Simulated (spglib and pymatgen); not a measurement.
Space group Cm (No. 8); a = 12.521 Å, b = 3.794 Å, c = 11.448 Å, α = γ = 90.00°, β = 105.02°

```
atom  site  symmetry       x       y       z
----  ----  --------  ------  ------  ------
Dy      2a         m  0.3070  0.0000  0.2051
Dy      2a         m  0.1936  0.5000  0.8010
Dy      2a         m  0.0005  0.0000  0.0059
Dy      2a         m  0.3865  0.5000  0.5675
Mn      2a         m  0.1144  0.0000  0.4213
S       2a         m  0.2564  0.0000  0.6401
S       2a         m  0.2321  0.5000  0.3532
S       2a         m  0.1613  0.5000  0.0516
S       2a         m  0.3405  0.0000  0.9480
S       2a         m  0.4648  0.5000  0.2246
S       2a         m  0.0377  0.0000  0.7851
S       2a         m  0.0051  0.5000  0.4966
```

**Question.** List all atoms of the conventional cell.

**Answer.** 24 atoms, in fractional coordinates:

```json
[
 {"atom": "Dy", "x": "0.3070", "y": "0.0000", "z": "0.2051"},
 {"atom": "Dy", "x": "0.8070", "y": "0.5000", "z": "0.2051"},
 {"atom": "Dy", "x": "0.1936", "y": "0.5000", "z": "0.8010"},
 {"atom": "Dy", "x": "0.6936", "y": "0.0000", "z": "0.8010"},
 {"atom": "Dy", "x": "0.0005", "y": "0.0000", "z": "0.0059"},
 {"atom": "Dy", "x": "0.5005", "y": "0.5000", "z": "0.0059"},
 {"atom": "Dy", "x": "0.3865", "y": "0.5000", "z": "0.5675"},
 {"atom": "Dy", "x": "0.8865", "y": "0.0000", "z": "0.5675"},
 {"atom": "Mn", "x": "0.1144", "y": "0.0000", "z": "0.4213"},
 {"atom": "Mn", "x": "0.6144", "y": "0.5000", "z": "0.4213"},
 {"atom": "S", "x": "0.2564", "y": "0.0000", "z": "0.6401"},
 {"atom": "S", "x": "0.7564", "y": "0.5000", "z": "0.6401"},
 {"atom": "S", "x": "0.2321", "y": "0.5000", "z": "0.3532"},
 {"atom": "S", "x": "0.7321", "y": "0.0000", "z": "0.3532"},
 {"atom": "S", "x": "0.1613", "y": "0.5000", "z": "0.0516"},
 {"atom": "S", "x": "0.6613", "y": "0.0000", "z": "0.0516"},
 {"atom": "S", "x": "0.3405", "y": "0.0000", "z": "0.9480"},
 {"atom": "S", "x": "0.8405", "y": "0.5000", "z": "0.9480"},
 {"atom": "S", "x": "0.4648", "y": "0.5000", "z": "0.2246"},
 {"atom": "S", "x": "0.9648", "y": "0.0000", "z": "0.2246"},
 {"atom": "S", "x": "0.0377", "y": "0.0000", "z": "0.7851"},
 {"atom": "S", "x": "0.5377", "y": "0.5000", "z": "0.7851"},
 {"atom": "S", "x": "0.0051", "y": "0.5000", "z": "0.4966"},
 {"atom": "S", "x": "0.5051", "y": "0.0000", "z": "0.4966"}
]
```

The structure is the DFT-relaxed one (GGA, GGA+U or r2SCAN) of Materials Project entry mp-1225337. Worked out with spglib and pymatgen to 0.01 Å.
